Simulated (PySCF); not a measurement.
Gas-phase reaction: 2 F + C4H6 (butadiene) → 2 CH2CHF

Computed with PySCF and rigid-rotor harmonic-oscillator thermochemistry at 1 bar. † marks an energy on the PBE0/def2-TZVP geometry and frequencies; other levels use their own. CCSD(T) freezes the core. 6-31G* has spherical d functions here. Open shells (unrestricted): F (multiplicity 2, electronic degeneracy 6); the rest are closed-shell singlets. Spin-orbit splitting is ignored; it lowers the true energy and changes the entropy of F. CCSD(T) isn't extrapolated to the basis-set limit; its ΔH°(298 K) is -503.2 kJ in def2-SVP and -535.3 kJ in def2-TZVPP. The harmonic model lacks anharmonicity and excited electronic states, which grow with temperature; levels with a mode under 35 cm⁻¹ are left out. Internal rotation in C4H6 (butadiene) is treated as a harmonic vibration of one conformer, which makes the entropy rough.

| level | ΔE electronic, kJ | ΔH°(298 K), kJ | ΔS°(298 K), J/K | ΔG°(800 K), kJ |
|---|---|---|---|---|
| BLYP/def2-TZVP† | -588 | -584 | -93 | -505 |
| CCSD(T)/def2-TZVPP† | -539 | -535 | -93 | -457 |
| HF/6-31G* | -301 | -296 | -94 | -217 |
| HF/def2-TZVP† | -312 | -309 | -93 | -230 |
| M06-2X/def2-TZVP† | -568 | -564 | -93 | -485 |
| PBE/def2-TZVP† | -606 | -602 | -93 | -524 |
| PBE0/def2-QZVP† | -555 | -552 | -93 | -473 |
| LDA/def2-TZVP† | -738 | -735 | -93 | -656 |
| ωB97M-V/def2-TZVP† | -568 | -564 | -93 | -486 |
ΔH° is lowest at LDA/def2-TZVP† and highest at HF/6-31G*. No reference value is set beside these.
